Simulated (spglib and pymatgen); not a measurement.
```cif
data_Ag4As8Nd4
_chemical_formula_sum 'Nd4 Ag4 As8'
_space_group_name_H-M_alt 'Pnma'
_space_group_IT_number 62
_space_group_name_Hall '-P 2ac 2n'
_cell_length_a 21.34933
_cell_length_b 4.03071
_cell_length_c 4.07918
_cell_angle_alpha 90.000
_cell_angle_beta 90.000
_cell_angle_gamma 90.000
loop_
_space_group_symop_operation_xyz
  'x, y, z'
  '-x, -y, -z'
  '-x+1/2, -y, z+1/2'
  'x+1/2, y, -z+1/2'
  'x+1/2, -y+1/2, -z+1/2'
  '-x+1/2, y+1/2, z+1/2'
  '-x, y+1/2, -z'
  'x, -y+1/2, z'
loop_
_atom_site_label
_atom_site_type_symbol
_atom_site_symmetry_multiplicity
_atom_site_Wyckoff_symbol
_atom_site_fract_x
_atom_site_fract_y
_atom_site_fract_z
_atom_site_occupancy
Nd1 Nd 4 c 0.11502 0.25000 0.72778 1
Ag1 Ag 4 c 0.25008 0.25000 0.22601 1
As1 As 4 c 0.16176 0.75000 0.22689 1
As2 As 4 c 0.00185 0.25000 0.19870 1
```

Question: Do the factor-group analysis of the Γ-point phonons.

Answer: Point group mmm, 16 atoms in the primitive cell, 48 modes. Γ = 8Ag + 4B1g + 8B2g + 4B3g + 4Au + 8B1u + 4B2u + 8B3u. Acoustic: B1u + B2u + B3u. IR active: 7B1u + 3B2u + 7B3u. Raman active: 8Ag + 4B1g + 8B2g + 4B3g. Silent: 4Au. (Labels as in phonopy's character tables, standard setting.)

Coordinates from mp-864793 of the Materials Project (computed, not measured). Analysis: spglib and pymatgen, 0.01 Å.
